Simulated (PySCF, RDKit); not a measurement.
Constitutional and geometric isomers with formula C2H3NO2. Isolated molecules, 0 K electronic values unless said otherwise. One relaxed conformer stands for each flexible species; it need not be the lowest. Strings in code marks are SMILES.

Quantity: electronic energy of isomers of C2H3NO2 relative to `O=CNC=O` (O–C–N–C torsion 0°, C–N–C–O torsion 0°), in kcal/mol. Force-field values (RDKit) are differences of steric energies, which aren't made for comparing isomers with other bonds.

Level 1: PBE-D3(BJ)/def2-TZVP // PBE0-D4/def2-TZVP (PySCF)
Level 2: B3LYP/6-31G* // PBE0-D4/def2-TZVP (PySCF)
Level 3: PBE/6-31G* // PBE0-D4/def2-TZVP (PySCF)
Level 4: UFF, relaxed from the DFT geometry (RDKit)

```csv
species,level 1,level 2,level 3,level 4
"`[H]/N=C/OC=O` (N–C–O–C torsion 180°, C–O–C–O torsion 0°)",12.6,11.9,12.6,-0.97
"`O=C/N=C/O` (O–C–N–C torsion 34°, N–C–O–H torsion 2°)",9.29,10.6,10.9,-0.26
`NC(O)=C=O`,36.8,45.8,44.0,-2.50
`N#COCO`,33.4,34.2,36.4,-1.29
"`C=NC(=O)O` (C–N–C–O torsion 65°, O–C–O–H torsion 0°)",7.97,9.15,10.0,-0.36
```
